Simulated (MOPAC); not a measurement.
MOPAC input (AM1):

```
AM1 PRECISE GNORM=0.05 LET XYZ CHARGE=1 GEO-OK AUX(PRECISION=9) THREADS=1
C2H3O2

C    -0.05708268 1    0.68111104 1    0.00948209 1
C    -0.04523983 1   -0.83840280 1   -0.01842445 1
O     0.96314195 1    1.39992048 1    0.08265507 1
H    -1.01167625 1    1.20910978 1   -0.03638771 1
O    -1.10523306 1   -1.38123355 1   -0.09061027 1
H     0.93367193 1   -1.34600616 1    0.02925089 1
H     1.82866830 1    0.93115153 1    0.12443260 1
```

Problem. What heat of formation does the run end on?

Solution. 139.91 kcal/mol.
